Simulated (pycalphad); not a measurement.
# Phase fractions of Al-98.06Sn (wt.%)

Computed with pycalphad from the COST 507 light-alloy database (1999), at 1 atm. These are 1990s assessments: newer ones move some temperatures and phases. Phase fractions are per mole of atoms.

```csv
T (°C),liquid,fcc,bct (Sn)
377,1.000,-,-
327,0.978,0.022,-
277,0.953,0.047,-
227,-,0.071,0.929
177,-,0.075,0.925
127,-,0.078,0.922
77,-,0.079,0.921
```
